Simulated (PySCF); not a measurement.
Gas-phase reaction: GeH4 + N2 = GeH2 + N2H2

Method: PySCF energies plus ideal-gas RRHO corrections (1 bar). † marks an energy on the PBE0/def2-TZVP geometry and frequencies. All species are closed-shell singlets. Ge: all electrons, no relativistic terms. GeH2: computed as isolated molecules; such fragments, hydroxides, amides, oligomers or adducts are transient or little studied in the gas.

| level | ΔH°(298 K), kJ |
|---|---|
| BLYP/def2-TZVP† | (withheld) |
| HF/def2-TZVP† | 401 |
| PBE/def2-TZVP† | (withheld) |
| PBE0/def2-SVP† | 352 |
| r2SCAN/def2-TZVP† | 372 |

### Question
Complete the blanks.

### Answer

- BLYP/def2-TZVP†, ΔH°(298 K), kJ: 338
- PBE/def2-TZVP†, ΔH°(298 K), kJ: 340
